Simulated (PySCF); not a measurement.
Gas-phase reaction: 2 H2 + SiHBr3 → SiH3Br + 2 HBr

Method: PySCF energies (xtb for GFN2) plus ideal-gas RRHO corrections (1 bar). Table values come from the NASA 1993 polynomials. † marks an energy on the PBE0/def2-TZVP geometry and frequencies; other levels use their own. MP2 and CCSD(T) freeze the core. 6-31G* has spherical d functions here. All species are closed-shell singlets. Br: all electrons, no relativistic terms. MP2 isn't extrapolated to the basis-set limit; its ΔH°(298 K) is 130.4 kJ in def2-SVP and 162.8 kJ in def2-TZVPP. CCSD(T) isn't extrapolated to the basis-set limit; its ΔH°(298 K) is 106.9 kJ in def2-SVP and 137.3 kJ in def2-TZVPP. The harmonic model lacks anharmonicity and excited electronic states, which grow with temperature; levels with a mode under 35 cm⁻¹ are left out. Soft modes under 120 cm⁻¹ make the harmonic entropy rough for SiHBr3. The table's entry may be an old estimate for SiHBr3, SiH3Br (not checked at source).

```csv
level,"ΔH°(298 K), kJ",minus table,"ΔG°(800 K), kJ"
table,151.8,-,118.2
CCSD(T)/def2-TZVPP†,137.3,-14.5,105.1
GFN2-xTB,38.5,-113.3,10.8
HF/6-31G*,106.8,-45.0,72.7
HF/def2-TZVP†,108.6,-43.2,76.4
MP2/def2-TZVPP†,162.8,11.0,130.6
PBE/def2-SVP,127.5,-24.3,96.7
PBE0/def2-QZVP†,139.8,-12.0,107.5
PBE0/def2-SVP†,121.1,-30.7,88.9
r2SCAN/def2-TZVP†,159.8,8.0,127.6
ωB97X-V/def2-TZVP†,144.9,-6.9,112.7
```
